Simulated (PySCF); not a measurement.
Gas-phase reaction: 2 GeCl3 + 4 H + GeH2 = 3 GeH2Cl2

Energies from PySCF, thermal terms from the rigid-rotor harmonic-oscillator model, ideal gas at 1 bar. † marks an energy on the PBE0/def2-TZVP geometry and frequencies; other levels use their own. MP2 freezes the core. 6-31G* has spherical d functions here. Open shells (unrestricted): GeCl3 (multiplicity 2), H (multiplicity 2); the rest are closed-shell singlets. B3LYP is the form with VWN-RPA correlation. Ge: all electrons, no relativistic terms. GeCl3, GeH2: computed as isolated molecules; such fragments, hydroxides, amides, oligomers or adducts are transient or little studied in the gas. MP2 isn't extrapolated to the basis-set limit; its ΔH°(298 K) is -1224.8 kJ in def2-SVP and -1269.3 kJ in def2-TZVPP. The harmonic model lacks anharmonicity and excited electronic states, which grow with temperature; levels with a mode under 35 cm⁻¹ are left out.

ΔH° and ΔS° at 298 K: B3LYP/6-31G* -1221 kJ, -452 J/K; BLYP/def2-TZVP† -1180 kJ, -449 J/K; HF/6-31G* -1030 kJ, -447 J/K; HF/def2-TZVP† -1041 kJ, -449 J/K; MP2/def2-SVP† -1225 kJ, -449 J/K; MP2/def2-TZVPP† -1269 kJ, -449 J/K.

Question: With the heat capacities included, give log10 K (1 bar) at 500, 1000, 1600, 1800, 2000 K from B3LYP/6-31G*, BLYP/def2-TZVP†, HF/6-31G*, HF/def2-TZVP†, MP2/def2-SVP†, MP2/def2-TZVPP†.

Answer: 
```csv
T (K),B3LYP/6-31G*,BLYP/def2-TZVP†,HF/6-31G*,HF/def2-TZVP†,MP2/def2-SVP†,MP2/def2-TZVPP†
500,103.6,99.5,83.9,85.0,104.2,108.8
1000,39.0,37.0,29.2,29.8,39.4,41.7
1600,14.7,13.5,8.5,8.9,14.9,16.4
1800,10.2,9.1,4.7,5.1,10.4,11.7
2000,6.6,5.6,1.6,2.0,6.8,7.9
```
